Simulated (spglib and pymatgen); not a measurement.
```
CELL_PARAMETERS angstrom
     -2.23801     2.23801     4.59298
      2.23801    -2.23801     4.59298
      2.23801     2.23801    -4.59298
ATOMIC_POSITIONS crystal
  Li 0.00000 0.00000 0.00000
  In 0.75000 0.25000 0.50000
  In 0.25000 0.75000 0.50000
  In 0.50000 0.50000 0.00000
```

Problem. Compute the reciprocal basis b1, b2, b3 (a_i·b_j = 2π δ_ij).

Solution. rows in 1/Å:
```
0.0000  1.4037  0.6840
1.4037  0.0000  0.6840
1.4037  1.4037  0.0000
```

Zone volume 2.696 Å⁻³.

Problem. Reduce the Γ-centred 7×7×7 Monkhorst–Pack mesh by symmetry and time reversal: how many points are left?

Solution. 40 of 343.

The structure is the DFT-relaxed one (GGA, GGA+U or r2SCAN) of Materials Project entry mp-973748. Analysis: spglib and pymatgen, 0.01 Å.
